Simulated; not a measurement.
Output of an unnamed-code run (abridged):

```
WARN basis.ecutwfc = 420 eV, the default
WARN dft: RAYON_NUM_THREADS=1 ignored (pool sized by the plan → 1); use --threads N
Pseudopotentials: kind: paw
Pseudopotential: Fe, paw, valence charge 16
Pseudopotential: Ni, paw, valence charge 18
Crystal: 4 atoms, lattice volume = 33.969 Å³
Basis set: ecut = 420 eV, 645 PW (Γ), exchange–correlation on 50×50×50 points (8 copies of the dense FFT grid, shifted against one another)
Bands: 48, of which v1, the nominal top of the filled ones, is band 34 counted from 1 (33 counted from 0)
Symmetry: 48 space group operations
Space group: Fd-3m (ITA 227), of the structure as read, at distance tolerance 3.2e-5 Å
Magnetic group: BNS 227.128 (UNI 1630), of the structure as read, at distance tolerance 3.2e-5 Å
k-points: 56 of 1331
Initial density: superposition of atomic densities (chi_scale 0.1, normalization cell)
Starting moments: Σ|m| = 12 μB on 4 of 4 sites
Initial wavefunctions: pseudopotential atomic-orbital guess
Eigensolver: davidson
Functional: x = pbe(κ = 0.804, μ = 0.2195149727645171), c = pbe(β = 0.06672455060314922)
SCF iter   1: F=—  HF=-20635.346967 eV  |F-HF|=—  |Δ(HF+E_count)|=         —  Δρ=3.18e-1 (↑3.18e-1 ↓1.60e-1)  dr2=7.17e0  dr2_m=1.70e1  M=4.774 μB ∫|m|=4.905 μB  β_m=0.30  ethr=3.10e-3  ⟨swp⟩=6.7  Hψ=18547  notcnv=0  defer=27
Mixer restart at iter 1: flushing history
all-band conjugate gradients solve this SCF's bands
preconditioner: auto → Kerker (q_TF=auto, 3.063 Å⁻¹)
spin=Collinear: Kerker preconditioning applied to the charge; magnetization (m = ρ↑ − ρ↓) channel mixes plain (no charge-response kernel on spin).
SCF iter   2: F=—  HF=-20632.949377 eV  |F-HF|=—  |Δ(HF+E_count)|=    2.40e0  Δρ=1.76e-1 (↑1.76e-1 ↓1.52e-1)  dr2=7.71e-1  dr2_m=8.15e0  M=4.783 μB ∫|m|=4.944 μB  β_m=0.53  ethr=3.10e-3  ⟨swp⟩=2.8  Hψ=9186  notcnv=0  defer=619
SCF iter   3: F=—  HF=-20637.361591 eV  |F-HF|=—  |Δ(HF+E_count)|=    4.41e0  Δρ=8.54e-2 (↑8.54e-2 ↓5.12e-2)  dr2=2.05e0  dr2_m=7.40e-1  M=4.544 μB ∫|m|=4.762 μB  β_m=0.50  ethr=1.13e-3  ⟨swp⟩=3.3  Hψ=11317  notcnv=0  defer=615
SCF iter   4: F=—  HF=-20637.465552 eV  |F-HF|=—  |Δ(HF+E_count)|=   1.04e-1  Δρ=3.71e-2 (↑2.23e-2 ↓3.71e-2)  dr2=3.85e-1  dr2_m=1.48e-1  M=4.263 μB ∫|m|=4.514 μB  β_m=0.52  ethr=1.13e-3  ⟨swp⟩=3.0  Hψ=11325  notcnv=0  defer=627
SCF iter   5: F=—  HF=-20637.576012 eV  |F-HF|=—  |Δ(HF+E_count)|=   1.10e-1  Δρ=1.35e-2 (↑9.65e-3 ↓1.35e-2)  dr2=1.16e-1  dr2_m=1.97e-3  M=4.225 μB ∫|m|=4.486 μB  β_m=0.70  ethr=5.66e-4  ⟨swp⟩=2.2  Hψ=7097  notcnv=0  defer=631
SCF iter   6: F=—  HF=-20637.548817 eV  |F-HF|=—  |Δ(HF+E_count)|=   2.72e-2  Δρ=3.61e-3 (↑3.61e-3 ↓3.09e-3)  dr2=4.54e-3  dr2_m=6.95e-4  M=4.158 μB ∫|m|=4.414 μB  β_m=0.85  ethr=1.70e-4  ⟨swp⟩=2.0  Hψ=7873  notcnv=0  defer=631
SCF iter   7: F=—  HF=-20637.551853 eV  |F-HF|=—  |Δ(HF+E_count)|=   3.04e-3  Δρ=1.45e-3 (↑1.39e-3 ↓1.45e-3)  dr2=9.22e-4  dr2_m=1.74e-4  M=4.164 μB ∫|m|=4.418 μB  β_m=0.88  ethr=6.67e-6  ⟨swp⟩=2.0  Hψ=7945  notcnv=0  defer=631
SCF iter   8: F=—  HF=-20637.551636 eV  |F-HF|=—  |Δ(HF+E_count)|=   2.16e-4  Δρ=3.85e-4 (↑3.85e-4 ↓2.66e-4)  dr2=2.28e-5  dr2_m=2.44e-5  M=4.163 μB ∫|m|=4.416 μB  β_m=0.94  ethr=1.36e-6  ⟨swp⟩=2.0  Hψ=6992  notcnv=0  defer=631
SCF iter   9: F=—  HF=-20637.535488 eV  |F-HF|=—  |Δ(HF+E_count)|=         —  Δρ=4.74e-4 (↑3.71e-4 ↓4.74e-4)  dr2=2.16e-4  dr2_m=1.94e-6  M=4.162 μB ∫|m|=4.416 μB  β_m=0.94  ethr=3.36e-8  ⟨swp⟩=2.0  Hψ=7269  notcnv=0  defer=631
Mixer restart at iter 9: flushing history
iteration 9: the input's own smearing fills from here on; a Gaussian of 0.136 eV has filled iterations ahead of it
SCF iter  10: F=—  HF=-20637.535794 eV  |F-HF|=—  |Δ(HF+E_count)|=   3.06e-4  S|Δr|=    0.00e0  Δρ=2.17e-3 (↑1.94e-3 ↓2.17e-3)  dr2=4.55e-3  dr2_m=3.22e-5  M=4.167 μB ∫|m|=4.420 μB  β_m=0.55  ethr=3.36e-8  ⟨swp⟩=3.0  Hψ=9783  notcnv=0  defer=631  recentre
SCF iter  11: F=—  HF=-20637.535475 eV  |F-HF|=—  |Δ(HF+E_count)|=   3.19e-4  S|Δr|=    0.00e0  Δρ=1.52e-4 (↑1.18e-4 ↓1.52e-4)  dr2=1.80e-5  dr2_m=1.19e-6  M=4.164 μB ∫|m|=4.417 μB  β_m=0.58  ethr=3.36e-8  ⟨swp⟩=3.0  Hψ=9633  notcnv=0  defer=631
SCF iter  12: F=—  HF=-20637.535474 eV  |F-HF|=—  |Δ(HF+E_count)|=   6.89e-7  S|Δr|=    0.00e0  Δρ=8.06e-5 (↑4.99e-5 ↓8.06e-5)  dr2=2.26e-6  dr2_m=4.54e-7  M=4.164 μB ∫|m|=4.418 μB  β_m=0.57  ethr=2.65e-8  ⟨swp⟩=1.9  Hψ=5788  notcnv=0  defer=631
SCF iter  13: F=—  HF=-20637.535474 eV  |F-HF|=—  |Δ(HF+E_count)|=   4.31e-8  S|Δr|=    0.00e0  Δρ=4.79e-5 (↑4.79e-5 ↓4.21e-5)  dr2=1.84e-6  dr2_m=1.28e-7  M=4.165 μB ∫|m|=4.418 μB  β_m=0.72  ethr=3.32e-9  ⟨swp⟩=2.1  Hψ=6367  notcnv=0  defer=631
SCF iter  14: F=—  HF=-20637.535474 eV  |F-HF|=—  |Δ(HF+E_count)|=   8.74e-8  S|Δr|=    0.00e0  Δρ=1.78e-5 (↑1.28e-5 ↓1.78e-5)  dr2=2.48e-7  dr2_m=3.11e-9  M=4.165 μB ∫|m|=4.418 μB  β_m=0.86  ethr=2.70e-9  ⟨swp⟩=1.0  Hψ=4745  notcnv=0  defer=631
SCF iter  15: F=-20637.535474 eV  HF=-20637.535474 eV  |F-HF|=4.72e-8  |Δ(HF+E_count)|=   3.00e-9  S|Δr|=    0.00e0  Δρ=7.72e-6 (↑5.65e-6 ↓7.72e-6)  dr2=4.53e-8  dr2_m=6.61e-10  M=4.165 μB ∫|m|=4.418 μB  ethr=1.47e-10  ⟨swp⟩=8.7  Hψ=21976  notcnv=0
SCF 1 converged in 15 iterations: F = -20637.535474 eV  dr2 = 4.53e-8
Stability not checked (fill_not_monotonic)
SCF converged after 15 iterations
Magnetization: 4.1649 μB (36.0824 up, 31.9176 down)
Absolute magnetization: 4.4187 μB (∫|ρ↑−ρ↓|, with the PAW one-centre terms)
Spin contamination: 0.0840 ħ² per cell (⟨S²⟩ above its minimum at these occupations)
Per-site moments (μB) at R_I (Å): [(1.7039310122068052, 0.9182752278684247), (1.7039310122068052, 0.9182752278684247), (0.3935448377789009, 0.9182752278684247), (0.39354483777890137, 0.918275227868425)]
Free energy (F): -20637.535474 eV
Harris-Foulkes:  -20637.535474 eV  (|F-HF|=4.72e-8)
Internal energy: -20637.533891 eV  (E = F + TS)
E sigma→0 (E₀):  -20637.534946 eV
Entropy (-TS):   -0.001583 eV (-0.396 meV/atom)
Fermi energy:    25.477429 eV
--- Per-component energies (eV) ---
  E_band       = -557.332724
  E_kinetic    = 1300.237088
  E_local      = -9480.725022  (includes V_loc(G=0)·N_el)
  E_nonlocal   = 1701.098302
  E_hartree    = 4049.611198
  E_xc         = -418.309629
  E_vxc        = -539.886770  (∫ρ·V_xc dr)
  E_paw        = -5986.452317  (= ΣΔE_a)
  E_vpaw       = -1637.274313  (= ΣTr[D̂ρ^β])
  E_aug_tail   = 0.003388  (compensation charges beyond the density's cutoff)
  E_ewald      = -11802.996899
  E_smearing   = -0.001583  (= −TS)
  E_closure    = 0.000000  (closes the sum)
  Σ components = -20637.535474   (vs F -20637.535474, Δ=0.00e0)
--- Forces (eV/Å), atoms counted from 1 ---
  atom   1  Fe    -0.00000000    -0.00000000    -0.00000000
   [... zero for the other atoms too ...]
  max |Σ_I F_I| component: 2.49e-17 eV/Å
--- Stress (GPa, compression-positive) ---
      101.769672       0.000000      -0.000000
       -0.000000     101.769672      -0.000000
        0.000000       0.000000     101.769672
  P = ⅓ Tr σ = 101.7697 GPa (1017.697 kbar)
  The stress holds the Pulay correction. Without it, at fixed plane waves, as pw.x and ABINIT print it: P = 101.5818 GPa
--- Band table (eV; the first three rows and the last of 112) ---
  k-point 0 ↑: bands = ["-78.6324", "-78.5408", "-62.8231", "-62.6024", "-39.0979", "-39.0979", "-39.0979", "-38.9075", "-38.9075", "-38.9075", "-28.9970", "-28.9970", "-28.9970", "-28.6218", "-28.6218", "-28.6218", "14.7722", "18.8465", "18.8465", [...]
  k-point 1 ↑: bands = ["-78.6310", "-78.5421", "-62.8198", "-62.6057", "-39.0998", "-39.0998", "-39.0977", "-38.9078", "-38.9057", "-38.9057", "-29.0006", "-29.0006", "-28.9961", "-28.6235", "-28.6182", "-28.6182", "14.9320", "18.9240", "18.9240", [...]
  k-point 2 ↑: bands = ["-78.6269", "-78.5460", "-62.8103", "-62.6151", "-39.1046", "-39.1046", "-39.0967", "-38.9091", "-38.9012", "-38.9012", "-29.0097", "-29.0097", "-28.9942", "-28.6275", "-28.6089", "-28.6089", "15.3992", "19.1488", "19.1488", [...]
  k-point 55 ↓: bands = ["-78.0692", "-78.0605", "-60.6757", "-60.6539", "-38.6392", "-38.6356", "-38.5143", "-38.4873", "-38.3623", "-38.3576", "-27.1115", "-27.0997", "-26.8463", "-26.7903", "-26.5350", "-26.5265", "19.3771", "19.7252", "19.8766", [...]
```

The structure:

```
CELL_PARAMETERS angstrom
      0.00000     2.57050     2.57050
      2.57050     0.00000     2.57050
      2.57050     2.57050     0.00000
ATOMIC_POSITIONS crystal
  Fe 0.75000 0.75000 0.75000
  Fe 0.50000 0.50000 0.50000
  Ni 0.00000 0.00000 0.00000
  Ni 0.25000 0.25000 0.25000
```
Moments meant for the start (each program seeds them in its own way; μB, in the order of the atoms Fe Fe Ni Ni): 4.0 4.0 2.0 2.0.

Q: What input produced this log?

A: Other spellings and defaults could give the same log, and not every line can be read from it. The input that was run (DFT, PBE, plane waves, default PAW files):

Input for the unnamed code:
```yaml
crystal:
  lattice:
    - [0.000000, 2.570504, 2.570504]
    - [2.570504, 0.000000, 2.570504]
    - [2.570504, 2.570504, 0.000000]
  atoms:
    - { symbol: Fe, position: [0.750000, 0.750000, 0.750000], spin: 4.0 }
    - { symbol: Fe, position: [0.500000, 0.500000, 0.500000], spin: 4.0 }
    - { symbol: Ni, position: [0.000000, 0.000000, 0.000000], spin: 2.0 }
    - { symbol: Ni, position: [0.250000, 0.250000, 0.250000], spin: 2.0 }
kpoints:
  mp_grid:
    grid: [11, 11, 11]
hamiltonian:
  xc: pbe
  pseudopotentials:
    kind: paw
magnetization:
  spin_polarized: true
scf:
  occupations:
    method: cold
    width: 0.136
output:
  forces: true
  eigenvalues: true
  stress: true
```

The starting cell was generated: these elements placed on a structure prototype, without a prior relaxation; it need not be a known phase or ordering of this composition. The magnetic order is the one reached from the typed start; others were not searched systematically. With a pressure of about 102 GPa the cell is away from its equilibrium volume at this level. The unnamed code's pressure includes its estimate of the finite-basis (Pulay) stress.

The unnamed code is a quantum-chemistry and plane-wave program.
